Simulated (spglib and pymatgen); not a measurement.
Space group I-4 (No. 82); a = 10.222 Å, b = 10.222 Å, c = 5.105 Å, α = 90.00°, β = 90.00°, γ = 90.00°

```tsv
atom	site	symmetry	x	y	z
Nb	8g	1	0.0838	0.0998	0.7566
Nb	8g	1	0.3578	0.0195	0.0175
Nb	8g	1	0.1859	0.2172	0.2560
P	8g	1	0.2068	0.4673	0.0181
```

Q: List the spots of the zero-order Laue zone for the beam along [001].

A: one of each Friedel pair, out to 0.55 1/Å (kinematic intensities, thin crystal, no double diffraction; above 0.5 % of the strongest):

```csv
hkl,g (1/Å),d (Å),I (%)
220,0.277,3.614,1.3
2 -2 0,0.277,3.614,1.3
3 -1 0,0.309,3.232,0.6
130,0.309,3.232,0.6
330,0.415,2.409,100
3 -3 0,0.415,2.409,100
420,0.438,2.286,99
4 -2 0,0.438,2.286,4.7
240,0.438,2.286,4.7
2 -4 0,0.438,2.286,99
510,0.499,2.005,0.6
5 -1 0,0.499,2.005,74
150,0.499,2.005,74
1 -5 0,0.499,2.005,0.6
440,0.553,1.807,1.4
4 -4 0,0.553,1.807,1.4
```

Coordinates from mp-1106162 of the Materials Project (computed, not measured). (spglib and pymatgen; tolerance 0.01 Å.)
